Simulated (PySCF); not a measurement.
FH₄InN₂. Atoms are numbered in the order given.

```xyz
8

In     0.0254     0.0388     0.0000
F     -0.0275    -1.9292     0.0000
N     -0.1386     0.8269     1.8548
H      0.1831     0.2031     2.5915
H      0.2887     1.7390     1.9941
N     -0.1386     0.8269    -1.8548
H      0.2887     1.7390    -1.9941
H      0.1831     0.2031    -2.5915
```

The structure is a stationary point at PBE0-D3(BJ)/def2-SVP. The def2 effective core potentials stand for the cores of In; spin–orbit coupling is left out. Other conformers were not sampled.

All values below come from PySCF with PBE0-D3(BJ)/def2-SVP.

Frequencies are harmonic and unscaled.

```tsv
mode	ν (cm⁻¹)	IR (km/mol)	Raman (Å⁴/amu)	depolarisation	moving atoms (share of kinetic energy)
1	113	2.4	2.6	0.73	N 62 %, H 23 %, In 13 %
2	133	17.0	1.9	0.75	F 56 %, N 23 %, In 11 %, H 10 %
3	147	9.5	1.6	0.14	N 43 %, In 30 %, F 15 %, H 12 %
4	195	2.7	0.3	0.75	H 94 %
5	256	52.5	0.3	0.74	H 91 %
6	437	102.8	0.0	–	H 69 %, N 29 %
7	457	184.9	33.2	0.07	H 55 %, N 43 %
8	598	55.7	10.5	0.13	F 67 %, N 15 %, H 12 %
9	611	52.0	11.7	0.37	N 45 %, H 26 %, F 19 %, In 10 %
10	642	31.6	5.2	0.75	N 59 %, H 24 %, In 18 %
11	781	15.3	0.0	–	H 91 %, N 9 %
12	829	50.9	0.8	0.65	H 89 %, N 10 %
13	1522	6.8	3.4	0.75	H 91 %, N 9 %
14	1533	16.4	2.6	0.73	H 92 %, N 8 %
15	3567	35.8	8.2	0.75	H 96 %
16	3569	2.3	313.7	0.08	H 96 %
17	3675	7.8	94.9	0.75	H 91 %, N 9 %
18	3675	36.1	90.9	0.75	H 91 %, N 9 %
```
